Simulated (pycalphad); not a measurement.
CALPHAD calculation (pycalphad, COST 507 light-alloy database (1999)), 1 atm. The database dates from 1999; later assessments differ in places, in temperatures and in the compounds included. Amounts are mole fractions of atoms. Kinetics are ignored, which matters at the lower temperatures.

Task: Give the equilibrium state of Al-92.1Ta (at.%) at 1050 K.

Result: BCC_A2, fraction 0.746, with 98.5 Ta at.%; SIGMA, fraction 0.254, with 73.3 Ta at.%.

Task: Give the equilibrium state of Al-92.1Ta (at.%) at 2450 K.

Result: 
```
T = 2450.00 K, P = 101325 Pa, N = 1 mol of atoms
G = -186685 J/mol, H = 58400 J/mol, S = 100.03 J/(mol K)  (SER reference)
chemical potentials (J/mol): Al -214163, Ta -184328
phase             fraction      x(Al)      x(Ta)
BCC_A2              0.9970     0.0783     0.9217
LIQUID              0.0030     0.3194     0.6806
```

Database names, with the compositions (at.%) that they take in these runs: SIGMA: Ta 73 Al 27. BCC_A2 is bcc.
